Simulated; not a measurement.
What each level gives and costs: SnO₂ (Imma, 12 atoms in the cell)

Cell: a = 5.6847 Å, b = 5.6847 Å, c = 5.6847 Å, α = 112.13°, β = 108.15°, γ = 108.16°.

Program: an electronic-structure code, default PAW files made with PBE; each row names its functional.

Base settings: basis.ecutwfc = 420 eV; kpoints.mp_grid.grid = 3 3 3; kpoints.mp_grid.shift = 0.5 0.5 0.5; hamiltonian.xc = hse06; hamiltonian.pseudopotentials = {kind: paw} (the program's default PAW files); scf.occupations.method = gaussian; scf.occupations.width = 0.05 eV.

Differences are taken from HSE06, a reference of convenience: it is no measurement, and no ranking of the functionals follows.

Core times come from one kind of shared machine and are given to one figure; runs under 30 s give none.

The starting cell comes from a database of computed structures (which also holds hypothetical and non-ambient phases and stackings), without a prior relaxation at this level. Its lattice was rescaled by a random factor within 2.5 % of one. In the base run, with a pressure of about 5 GPa the cell is away from its equilibrium volume at this level. The program's pressure includes its estimate of the finite-basis (Pulay) stress. Another mesh or the band path of this cell gives a smaller gap, so this value is not converged in the mesh.

| level | gap on the mesh less reference (eV) | pressure less reference (GPa) | largest difference in the force on any atom (eV/Å) | core time / reference (rough) |
|---|---|---|---|---|
| PBEsol | -1.837 | 2.72 | 0.036 | – |
| PBE0 | 0.743 | -0.09 | 0.002 | 1.0 |
| HSE06 | 0.000 | 0.00 | 0.000 | 1 |

Keys are those of the program.
